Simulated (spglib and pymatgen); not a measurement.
Space group P2₁/c (No. 14); a = 6.634 Å, b = 10.041 Å, c = 8.179 Å, α = γ = 90.00°, β = 90.59°

```json
[
 {"atom": "Fe", "site": "4e", "symmetry": "1", "x": "0.4480", "y": "0.4937", "z": "0.3021"},
 {"atom": "Se", "site": "4e", "symmetry": "1", "x": "0.0595", "y": "0.0835", "z": "0.2203"},
 {"atom": "Se", "site": "4e", "symmetry": "1", "x": "0.5921", "y": "0.2891", "z": "0.0215"},
 {"atom": "O", "site": "4e", "symmetry": "1", "x": "0.2462", "y": "0.9659", "z": "0.2301"},
 {"atom": "O", "site": "4e", "symmetry": "1", "x": "0.0211", "y": "0.1491", "z": "0.4042"},
 {"atom": "O", "site": "4e", "symmetry": "1", "x": "0.1472", "y": "0.4971", "z": "0.3502"},
 {"atom": "O", "site": "4e", "symmetry": "1", "x": "0.4012", "y": "0.3755", "z": "0.1144"},
 {"atom": "O", "site": "4e", "symmetry": "1", "x": "0.4787", "y": "0.1283", "z": "0.0033"},
 {"atom": "O", "site": "4e", "symmetry": "1", "x": "0.5624", "y": "0.1631", "z": "0.3217"}
]
```

Q: List all atoms of the conventional cell.

A: 36 atoms, in fractional coordinates:

| atom | x | y | z |
|---|---|---|---|
| Fe | 0.4480 | 0.0063 | 0.8021 |
| Fe | 0.4480 | 0.4937 | 0.3021 |
| Fe | 0.5520 | 0.5063 | 0.6979 |
| Fe | 0.5520 | 0.9937 | 0.1979 |
| Se | 0.0595 | 0.0835 | 0.2203 |
| Se | 0.0595 | 0.4165 | 0.7203 |
| Se | 0.9405 | 0.5835 | 0.2797 |
| Se | 0.9405 | 0.9165 | 0.7797 |
| Se | 0.4079 | 0.7109 | 0.9785 |
| Se | 0.4079 | 0.7891 | 0.4785 |
| Se | 0.5921 | 0.2109 | 0.5215 |
| Se | 0.5921 | 0.2891 | 0.0215 |
| O | 0.2462 | 0.5341 | 0.7301 |
| O | 0.2462 | 0.9659 | 0.2301 |
| O | 0.7538 | 0.0341 | 0.7699 |
| O | 0.7538 | 0.4659 | 0.2699 |
| O | 0.0211 | 0.1491 | 0.4042 |
| O | 0.0211 | 0.3509 | 0.9042 |
| O | 0.9789 | 0.6491 | 0.0958 |
| O | 0.9789 | 0.8509 | 0.5958 |
| O | 0.1472 | 0.0029 | 0.8502 |
| O | 0.1472 | 0.4971 | 0.3502 |
| O | 0.8528 | 0.5029 | 0.6498 |
| O | 0.8528 | 0.9971 | 0.1498 |
| O | 0.4012 | 0.1245 | 0.6144 |
| O | 0.4012 | 0.3755 | 0.1144 |
| O | 0.5988 | 0.6245 | 0.8856 |
| O | 0.5988 | 0.8755 | 0.3856 |
| O | 0.4787 | 0.1283 | 0.0033 |
| O | 0.4787 | 0.3717 | 0.5033 |
| O | 0.5213 | 0.6283 | 0.4967 |
| O | 0.5213 | 0.8717 | 0.9967 |
| O | 0.4376 | 0.6631 | 0.1783 |
| O | 0.4376 | 0.8369 | 0.6783 |
| O | 0.5624 | 0.1631 | 0.3217 |
| O | 0.5624 | 0.3369 | 0.8217 |

The structure is the DFT-relaxed one (GGA, GGA+U or r2SCAN) of Materials Project entry mp-1201086. By spglib and pymatgen, symprec 0.01 Å.
